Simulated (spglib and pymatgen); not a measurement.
Simulated powder pattern, Co Kα, λ = 1.79026 Å (kinematic, ideal powder, no thermal factors, no anomalous dispersion; the 14 strongest lines at most, above 1 %, up to 2θ = 90°):

```json
[
 {"2θ (°)": "17.72", "I/Imax (%)": "14"},
 {"2θ (°)": "35.62", "I/Imax (%)": "24"},
 {"2θ (°)": "35.88", "I/Imax (%)": "100"},
 {"2θ (°)": "36.03", "I/Imax (%)": "24"},
 {"2θ (°)": "51.56", "I/Imax (%)": "14"},
 {"2θ (°)": "51.57", "I/Imax (%)": "14"},
 {"2θ (°)": "51.74", "I/Imax (%)": "15"},
 {"2θ (°)": "64.16", "I/Imax (%)": "8.6"},
 {"2θ (°)": "64.40", "I/Imax (%)": "10"},
 {"2θ (°)": "64.66", "I/Imax (%)": "11"},
 {"2θ (°)": "64.68", "I/Imax (%)": "11"},
 {"2θ (°)": "64.69", "I/Imax (%)": "11"},
 {"2θ (°)": "76.07", "I/Imax (%)": "8.0"},
 {"2θ (°)": "87.21", "I/Imax (%)": "9.2"}
]
```

Problem. Which structure gives this pattern?
A. Na2SrV4O12, P4/nbm, origin choice 1 (No. 125), a = b = 10.7608 Å, c = 5.0928 Å, α = β = γ = 90.00°
B. Sr2AlSbO6, Fm-3m (No. 225), a = b = c = 7.8573 Å, α = β = γ = 90.00°
C. NaSr4(SbO4)3, P2₁/c (No. 14), a = 8.2311 Å, b = 8.2059 Å, c = 11.5772 Å, α = γ = 90.00°, β = 134.67°

Solution. C, NaSr4(SbO4)3, P2₁/c (No. 14), a = 8.2311 Å, b = 8.2059 Å, c = 11.5772 Å, α = γ = 90.00°, β = 134.67°

Other candidates: Na2SrV4O12, DFT-relaxed, Materials Project mp-18975; Sr2AlSbO6, DFT-relaxed, Materials Project mp-1208835.

Structure: Materials Project mp-17433, relaxed with DFT. (spglib and pymatgen; tolerance 0.01 Å.)
